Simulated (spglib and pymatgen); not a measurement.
## H4I3N in Pnma

Space group Pnma (No. 62); a = 10.8184 Å, b = 6.6473 Å, c = 9.7374 Å, α = β = γ = 90.00°

```
atom  site  symmetry       x       y       z
----  ----  --------  ------  ------  ------
H       8d         1  0.1740  0.6233  0.4672
H       4c       .m.  0.2767  0.2500  0.1072
H       4c       .m.  0.4276  0.2500  0.0649
I       4c       .m.  0.1219  0.7500  0.0528
I       4c       .m.  0.0801  0.2500  0.7631
I       4c       .m.  0.1581  0.2500  0.3457
N       4c       .m.  0.3386  0.2500  0.0265
```

Question: How many optical modes are there at Γ, of which symmetry, and which show in IR and Raman spectra?

Answer: Point group mmm, 32 atoms in the primitive cell, 96 modes. Γ = 15Ag + 9B1g + 15B2g + 9B3g + 9Au + 15B1u + 9B2u + 15B3u. Acoustic: B1u + B2u + B3u. IR active: 14B1u + 8B2u + 14B3u. Raman active: 15Ag + 9B1g + 15B2g + 9B3g. Silent: 9Au. (Labels as in phonopy's character tables, standard setting.)

Question: Can this crystal be polar, piezoelectric or chiral, and how many independent tensor components has it?

Answer: 
- Point group = mmm
- Centre of inversion = yes
- Chiral (Sohncke) group = no
- Spontaneous polarisation = forbidden
- Dielectric tensor = 3 independent; non-zero ε11, ε22, ε33
- Piezoelectric tensor = all zero
- Elastic tensor = 9 independent; non-zero C11, C12, C13, C22, C23, C33, C44, C55, C66

(Cartesian frame: a along x, b in the xy plane; Voigt indices.)

The structure is the DFT-relaxed one (GGA, GGA+U or r2SCAN) of Materials Project entry mp-28281. Analysis: spglib and pymatgen, 0.01 Å.
